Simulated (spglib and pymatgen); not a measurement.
Space group P2₁2₁2 (No. 18); a = 13.2591 Å, b = 16.4996 Å, c = 3.8228 Å, α = 90.00°, β = 90.00°, γ = 90.00°

```tsv
atom	site	symmetry	x	y	z
Tm	4c	1	0.0358	0.7759	0.2535
Tm	4c	1	0.2536	0.1113	0.7353
Tm	4c	1	0.1905	0.3562	0.2523
In	2b	..2	0.5000	0.0000	0.2470
In	2a	..2	0.0000	0.0000	0.6092
S	4c	1	0.1036	0.0948	0.2304
S	4c	1	0.6945	0.0201	0.2466
S	4c	1	0.3920	0.3829	0.2494
S	4c	1	0.3208	0.2168	0.2399
S	4c	1	0.6158	0.2436	0.2493
S	4c	1	0.0209	0.6066	0.2539
```

Primitive lattice vectors (Å):
```
13.2591   0.0000   0.0000
 0.0000  16.4996   0.0000
 0.0000   0.0000   3.8228
```

**Question.** Give the reciprocal lattice vectors (with 2π) and the volume of the Brillouin zone.

**Answer.** rows in 1/Å:
```
0.4739  0.0000  0.0000
0.0000  0.3808  0.0000
0.0000  0.0000  1.6436
```

Zone volume 0.2966 Å⁻³.

**Question.** Reduce the Γ-centred 3×2×9 Monkhorst–Pack mesh by symmetry and time reversal: how many points are left?

**Answer.** 20 of 54.

Structure: Materials Project mp-1203475, relaxed with DFT. Analysis: spglib and pymatgen, 0.01 Å.
